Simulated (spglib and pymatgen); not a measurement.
# LiYb(WO$_{4}$)$_{2}$ in P2/c

Space group P2/c (No. 13); a = 5.073 Å, b = 6.027 Å, c = 11.146 Å, α = 90.00°, β = 114.66°, γ = 90.00°

```
atom  site  symmetry       x       y       z
----  ----  --------  ------  ------  ------
Li      2f         2  0.5000  0.2727  0.2500
Yb      2e         2  0.0000  0.6605  0.2500
W       4g         1  0.2436  0.1711  0.4887
O       4g         1  0.2201  0.6316  0.1079
O       4g         1  0.2717  0.3516  0.3643
O       4g         1  0.1641  0.0905  0.1069
O       4g         1  0.3395  0.1145  0.9054
```

Task: List all atoms of the conventional cell.

Result: 24 atoms, in fractional coordinates:

| atom | x | y | z |
|---|---|---|---|
| Li | 0.5000 | 0.2727 | 0.2500 |
| Li | 0.5000 | 0.7273 | 0.7500 |
| Yb | 0.0000 | 0.3395 | 0.7500 |
| Yb | 0.0000 | 0.6605 | 0.2500 |
| W | 0.2436 | 0.1711 | 0.4887 |
| W | 0.2436 | 0.8289 | 0.9887 |
| W | 0.7564 | 0.1711 | 0.0113 |
| W | 0.7564 | 0.8289 | 0.5113 |
| O | 0.2201 | 0.3684 | 0.6079 |
| O | 0.2201 | 0.6316 | 0.1079 |
| O | 0.7799 | 0.3684 | 0.8921 |
| O | 0.7799 | 0.6316 | 0.3921 |
| O | 0.2717 | 0.3516 | 0.3643 |
| O | 0.2717 | 0.6484 | 0.8643 |
| O | 0.7283 | 0.3516 | 0.1357 |
| O | 0.7283 | 0.6484 | 0.6357 |
| O | 0.1641 | 0.0905 | 0.1069 |
| O | 0.1641 | 0.9095 | 0.6069 |
| O | 0.8359 | 0.0905 | 0.3931 |
| O | 0.8359 | 0.9095 | 0.8931 |
| O | 0.3395 | 0.1145 | 0.9054 |
| O | 0.3395 | 0.8855 | 0.4054 |
| O | 0.6605 | 0.1145 | 0.5946 |
| O | 0.6605 | 0.8855 | 0.0946 |

Structure: Materials Project mp-1180482, relaxed with DFT. By spglib and pymatgen, symprec 0.01 Å.
